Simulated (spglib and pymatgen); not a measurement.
Tc3Ni: one structure

A powder of Tc₃Ni is hexagonal.

Simulated powder pattern, Mo Kα, λ = 0.71073 Å (kinematic, ideal powder, no thermal factors, no anomalous dispersion; the 18 strongest lines at most, above 1 %, up to 2θ = 45°):

```
2θ (°)  I/Imax (%)
------  ----------
8.84           1.5
12.98          2.7
15.34          1.3
17.73           24
19.03           26
20.14          100
25.41          1.1
26.12           15
30.96           18
33.95           20
35.90          2.8
36.59           21
37.21           15
38.62          2.9
40.94          3.6
42.79          3.1
```

Task: Index the lines and give the lattice centring and cell parameters.

Result: Centring P, a = b = 5.326 Å, c = 4.299 Å, α = β = 90.00°, γ = 120.00°. Lines: 8.84° (1 0 -1 0), 12.98° (1 0 -1 1), 15.34° (1 1 -2 0), 17.73° (2 0 -2 0), 19.03° (0002), 20.14° (2 0 -2 1), 25.41° (2 1 -3 1), 26.12° (2 0 -2 2), 30.96° (2 2 -4 0), 33.95° (2 0 -2 3), 35.90° (4 0 -4 0), 36.59° (2 2 -4 2), 37.21° (4 0 -4 1), 38.62° (0004), 40.94° (4 0 -4 2), 42.79° (2 0 -2 4). The structure behind the pattern has space group P6₃/mmc (No. 194); the lines alone need not fix it.

Coordinates from mp-867357 of the Materials Project (computed, not measured). By spglib and pymatgen, symprec 0.01 Å.
